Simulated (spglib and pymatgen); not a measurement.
# Zr6Al2Fe structure problem

Space group P-62m (No. 189); a = 7.945 Å, b = 7.945 Å, c = 3.312 Å, α = 90.00°, β = 90.00°, γ = 120.00°

| atom | site | symmetry | x | y | z |
|---|---|---|---|---|---|
| Zr | 3f | m2m | 0.0000 | 0.6014 | 0.0000 |
| Zr | 3g | m2m | 0.7519 | 0.7519 | 0.5000 |
| Al | 2d | -6.. | 0.3333 | 0.6667 | 0.5000 |
| Fe | 1a | -62m | 0.0000 | 0.0000 | 0.0000 |

List the spots of the zero-order Laue zone for the beam along [110].

one of each Friedel pair, out to 0.66 1/Å (kinematic intensities, thin crystal, no double diffraction; above 0.5 % of the strongest):

| hkl | g (1/Å) | d (Å) | I (%) |
|---|---|---|---|
| 1 -1 0 | 0.145 | 6.880 | 4.6 |
| 2 -2 0 | 0.291 | 3.440 | 4.3 |
| 1 -1 1 | 0.335 | 2.984 | 1.4 |
| 1 -1 -1 | 0.335 | 2.984 | 1.4 |
| 2 -2 1 | 0.419 | 2.386 | 52 |
| 2 -2 -1 | 0.419 | 2.386 | 52 |
| 3 -3 0 | 0.436 | 2.293 | 60 |
| 3 -3 1 | 0.530 | 1.885 | 0.9 |
| 3 -3 -1 | 0.530 | 1.885 | 0.9 |
| 4 -4 0 | 0.581 | 1.720 | 14 |
| 002 | 0.604 | 1.656 | 100 |
| 1 -1 2 | 0.621 | 1.610 | 0.9 |
| 1 -1 -2 | 0.621 | 1.610 | 0.9 |
| 4 -4 1 | 0.655 | 1.526 | 9.6 |
| 4 -4 -1 | 0.655 | 1.526 | 9.6 |

Structure: Materials Project mp-11038, relaxed with DFT. Worked out with spglib and pymatgen to 0.01 Å.
